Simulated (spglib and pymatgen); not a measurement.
# Mn₄Bi₃NO₁₅ in P3

Space group P3 (No. 143); a = 5.0314 Å, b = 5.0314 Å, c = 13.3320 Å, α = 90.00°, β = 90.00°, γ = 120.00°

| atom | site | symmetry | x | y | z |
|---|---|---|---|---|---|
| Mn | 1c | 3.. | 0.6667 | 0.3333 | 0.2164 |
| Mn | 1a | 3.. | 0.0000 | 0.0000 | 0.2161 |
| Mn | 1a | 3.. | 0.0000 | 0.0000 | 0.8480 |
| Mn | 1c | 3.. | 0.6667 | 0.3333 | 0.8475 |
| Bi | 1b | 3.. | 0.3333 | 0.6667 | 0.0313 |
| Bi | 1b | 3.. | 0.3333 | 0.6667 | 0.3837 |
| Bi | 1b | 3.. | 0.3333 | 0.6667 | 0.6796 |
| N | 1a | 3.. | 0.0000 | 0.0000 | 0.5356 |
| O | 3d | 1 | 0.3336 | 0.0431 | 0.9241 |
| O | 3d | 1 | 0.2913 | 0.1471 | 0.5356 |
| O | 3d | 1 | 0.3328 | 0.0325 | 0.2994 |
| O | 3d | 1 | 0.3336 | 0.2915 | 0.1404 |
| O | 3d | 1 | 0.3327 | 0.3008 | 0.7651 |

### Question
Can this crystal be polar, piezoelectric or chiral, and how many independent tensor components has it?

### Answer
| Property | Value |
|---|---|
| Point group | 3 |
| Centre of inversion | no |
| Chiral (Sohncke) group | yes |
| Spontaneous polarisation | allowed, components z |
| Dielectric tensor | 2 independent; non-zero ε11, ε22, ε33 |
| Piezoelectric tensor | 6 independent; non-zero d11, d12, d14, d15, d16, d21, d22, d24, d25, d26, d31, d32, d33 |
| Elastic tensor | 7 independent; non-zero C11, C12, C13, C14, C15, C22, C23, C24, C25, C33, C44, C46, C55, C56, C66 |

(Cartesian frame: a along x, b in the xy plane; Voigt indices.)

Coordinates from mp-559323 of the Materials Project (computed, not measured). By spglib and pymatgen, symprec 0.01 Å.
